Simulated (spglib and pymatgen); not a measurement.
Given:

```yaml
crystal:
  lattice:
    - [9.67573, 0.00000, 0.00000]
    - [0.00000, 6.76237, 0.00000]
    - [-0.07922, 0.00000, 8.32800]
  atoms:
    - { symbol: Pd, position: [0.00000, 0.50000, 0.50000] }
    - { symbol: Pd, position: [0.00000, 0.00000, 0.00000] }
    - { symbol: Pb, position: [0.71913, 0.04482, 0.37890] }
    - { symbol: Pb, position: [0.28087, 0.95518, 0.62110] }
    - { symbol: Pb, position: [0.28087, 0.54482, 0.12110] }
    - { symbol: Pb, position: [0.71913, 0.45518, 0.87890] }
    - { symbol: Br, position: [0.55556, 0.34445, 0.16863] }
    - { symbol: Br, position: [0.44444, 0.65555, 0.83137] }
    - { symbol: Br, position: [0.44444, 0.84445, 0.33137] }
    - { symbol: Br, position: [0.55556, 0.15555, 0.66863] }
    - { symbol: Br, position: [0.93988, 0.30112, 0.15032] }
    - { symbol: Br, position: [0.06012, 0.69888, 0.84968] }
    - { symbol: Br, position: [0.06012, 0.80112, 0.34968] }
    - { symbol: Br, position: [0.93988, 0.19888, 0.65032] }
    - { symbol: Br, position: [0.76072, 0.61997, 0.52539] }
    - { symbol: Br, position: [0.23928, 0.38003, 0.47461] }
    - { symbol: Br, position: [0.23928, 0.11997, 0.97461] }
    - { symbol: Br, position: [0.76072, 0.88003, 0.02539] }
```

Find the space group, the conventional cell and the occupied Wyckoff positions.

Monoclinic, point group 2/m, Pearson symbol mP18; the primitive cell holds 18 atoms. Sites, in one of the equivalent choices of origin:

Space group P2₁/c (No. 14); a = 9.676 Å, b = 6.762 Å, c = 8.328 Å, α = 90.00°, β = 90.55°, γ = 90.00°

```csv
atom,site,symmetry,x,y,z
Pd,2a,-1,0.0000,0.0000,0.0000
Pb,4e,1,0.2809,0.5448,0.1211
Br,4e,1,0.5556,0.3444,0.1686
Br,4e,1,0.0601,0.8011,0.3497
Br,4e,1,0.2393,0.3800,0.4746
```

Structure: Materials Project mp-28983, relaxed with DFT. By spglib and pymatgen, symprec 0.01 Å.
